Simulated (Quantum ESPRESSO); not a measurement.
Field gradients of K3ScBr6 from the PAW reconstruction of the field gradient on a scalar-relativistic PBE ground state (a modified build of Quantum ESPRESSO, JTH datasets). The input of pw.x:

```
&CONTROL
  calculation = 'scf'
  prefix = 'x'
  pseudo_dir = './pseudo'
  outdir = './out'
  tprnfor = .true.
/
&SYSTEM
  ibrav = 0
  nat = 10
  ntyp = 3
  ecutwfc = 40
  ecutrho = 160
  occupations = 'fixed'
  nbnd = 44
/
&ELECTRONS
  conv_thr = 1e-11
/
ATOMIC_SPECIES
K 39.098 K.GGA_PBE-JTH.UPF
Sc 44.956 Sc.GGA_PBE-JTH.UPF
Br 79.904 Br.GGA_PBE-JTH.UPF
CELL_PARAMETERS angstrom
   -0.000000000000     5.755409250000     5.584456500000
    5.755409250000    -0.000000000000     5.584456500000
    5.755409250000     5.755409250000     0.000000000000
ATOMIC_POSITIONS crystal
K      0.750000000000     0.750000000000     0.750000000000
K      0.250000000000     0.250000000000     0.250000000000
K      0.500000000000     0.500000000000     0.500000000000
Sc    -0.000000000000    -0.000000000000     0.000000000000
Br     0.769437721100     0.230562278900     0.230562278900
Br     0.230562278900     0.769437721100     0.769437721100
Br     0.230562278900     0.769437721100     0.230562278900
Br     0.769437721100     0.230562278900     0.769437721100
Br     0.232805596600     0.232805596600     0.767194403400
Br     0.767194403400     0.767194403400     0.232805596600
K_POINTS automatic
4 4 4 0 0 0
```
The cell was made here from a computed Materials Project entry: strained by -2 % along the cube axis and by +1 % across it, atoms relaxed (PBE without dispersion, pw.x of Quantum ESPRESSO, symmetry kept). The parent is K3ScBr6 in Fm-3m; whether this form has been observed was not checked. Stability against distortions was not tested. The run has no spin polarisation.

Vzz is the sum of three terms, each taken along its main axis: the smooth valence density, the ions (nucleus and frozen core) with the augmentation charges of all other spheres, and the all-electron minus smooth density in the atom's own sphere. The split hangs on the datasets.  Cores are frozen. Against all-electron runs on small test molecules, this scheme's |Vzz| missed by +10 % on K, −11 % on Sc, −5 % on Br.

```
site                    smooth valence density  ions and other spheres  own sphere  Vzz (a.u.)
----------------------  ----------------------  ----------------------  ----------  ----------
K2 (atom 3)                             -0.027                   0.022         ___         ___
Sc (atom 4)                             -0.017                   0.018         ___         ___
Br1 (atoms 5, 6, 7, 8)                  -0.161                   0.188         ___         ___
Br2 (atoms 9, 10)                       -0.183                   0.206         ___         ___
```

What belongs in the gaps?


- K2 (atom 3), own sphere: -0.072
- K2 (atom 3), Vzz (a.u.): -0.076
- Sc (atom 4), own sphere: -0.112
- Sc (atom 4), Vzz (a.u.): -0.112
- Br1 (atoms 5, 6, 7, 8), own sphere: 1.043
- Br1 (atoms 5, 6, 7, 8), Vzz (a.u.): 1.069
- Br2 (atoms 9, 10), own sphere: 0.916
- Br2 (atoms 9, 10), Vzz (a.u.): 0.939
